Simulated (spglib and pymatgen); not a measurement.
```
CELL_PARAMETERS angstrom
      4.02763     0.00000     0.00000
     -2.01382     3.48803     0.00000
      0.00000     0.00000    20.05543
ATOMIC_POSITIONS crystal
  Ce 0.00000 0.00000 0.50000
  Ce 0.00000 0.00000 0.00000
  Zn 0.66667 0.33333 0.25000
  Zn 0.33333 0.66667 0.75000
  Zn 0.66667 0.33333 0.63061
  Zn 0.33333 0.66667 0.36939
  Zn 0.33333 0.66667 0.13061
  Zn 0.66667 0.33333 0.86939
  P  0.66667 0.33333 0.08854
  P  0.33333 0.66667 0.91146
  P  0.33333 0.66667 0.58854
  P  0.66667 0.33333 0.41146
  P  0.66667 0.33333 0.75000
  P  0.33333 0.66667 0.25000
```

Q: Compute the reciprocal basis b1, b2, b3 (a_i·b_j = 2π δ_ij).

A: rows in 1/Å:
```
1.5600  0.9007  0.0000
0.0000  1.8014  0.0000
0.0000  0.0000  0.3133
```

Zone volume 0.8804 Å⁻³.

Q: How many irreducible k-points remain of a Γ-centred 7×7×2 mesh, with time reversal?

A: 16 of 98.

The structure is the DFT-relaxed one (GGA, GGA+U or r2SCAN) of Materials Project entry mp-1213847. Worked out with spglib and pymatgen to 0.01 Å.
